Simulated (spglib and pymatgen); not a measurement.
Nd3(CuGe)4: orthorhombic, a = 4.3124 Å, b = 6.7031 Å, c = 14.2644 Å, α = 90.00°, β = 90.00°, γ = 90.00°.

Q: Compute d for (131) and (3 0 -1) and their interplanar angle.

A: d(131) = 1.965 Å, d(3 0 -1) = 1.430 Å, angle between normals 63.9°; both lie in the zone [-3 4 -9].

Q: Give the spacings of the planes (122) and (3 -2 0) and the angle between them.

A: d(122) = 2.481 Å, d(3 -2 0) = 1.321 Å, angle between normals 76.3°; both lie in the zone [2 3 -4].

Q: Give the spacings of the planes (223) and (2 -2 1) and the angle between them.

A: d(223) = 1.694 Å, d(2 -2 1) = 1.799 Å, angle between normals 64.6°; both lie in the zone [2 1 -2].

The structure is the DFT-relaxed one (GGA, GGA+U or r2SCAN) of Materials Project entry mp-505292. Analysis: spglib and pymatgen, 0.01 Å.
